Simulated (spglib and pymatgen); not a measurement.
```
YTe2
1.0
    4.44732     0.00000     0.00000
    0.00000     4.44732     0.00000
    0.00000     0.00000     8.91585
Y Te
2 4
Direct
  0.00000   0.50000   0.72844
  0.50000   0.00000   0.27156
  0.00000   0.00000   0.00000
  0.50000   0.50000   0.00000
  0.00000   0.50000   0.37198
  0.50000   0.00000   0.62802
```

Problem. Reduce this cell to its standard setting and name the space group.

Solution. Tetragonal, point group 4/mmm, Pearson symbol tP6; the primitive cell holds 6 atoms. Sites, in one of the equivalent choices of origin:

Space group P4/nmm, origin choice 1 (No. 129); a = b = 4.447 Å, c = 8.916 Å, α = β = γ = 90.00°

```csv
atom,site,symmetry,x,y,z
Y,2c,4mm,0.5000,0.0000,0.2716
Te,2a,-4m2,0.0000,0.0000,0.0000
Te,2c,4mm,0.0000,0.5000,0.3720
```

The structure is the DFT-relaxed one (GGA, GGA+U or r2SCAN) of Materials Project entry mp-1077365. Analysis: spglib and pymatgen, 0.01 Å.
